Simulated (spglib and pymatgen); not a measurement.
Cs₂RbInBr₆ structure problem

```
CELL_PARAMETERS angstrom
      0.00000     5.98304     5.98304
      5.98304     0.00000     5.98304
      5.98304     5.98304     0.00000
ATOMIC_POSITIONS crystal
  Cs 0.25000 0.25000 0.25000
  Cs 0.75000 0.75000 0.75000
  Rb 0.50000 0.50000 0.50000
  In 0.00000 0.00000 0.00000
  Br 0.22631 0.77369 0.77369
  Br 0.77369 0.22631 0.22631
  Br 0.77369 0.22631 0.77369
  Br 0.22631 0.77369 0.22631
  Br 0.77369 0.77369 0.22631
  Br 0.22631 0.22631 0.77369
```

Q: Give the reciprocal lattice vectors (with 2π) and the volume of the Brillouin zone.

A: rows in 1/Å:
```
-0.5251   0.5251   0.5251
 0.5251  -0.5251   0.5251
 0.5251   0.5251  -0.5251
```

Zone volume 0.5791 Å⁻³.

Q: Reduce the Γ-centred 6×6×6 Monkhorst–Pack mesh by symmetry and time reversal: how many points are left?

A: 16 of 216.

Coordinates from mp-996941 of the Materials Project (computed, not measured). (spglib and pymatgen; tolerance 0.01 Å.)
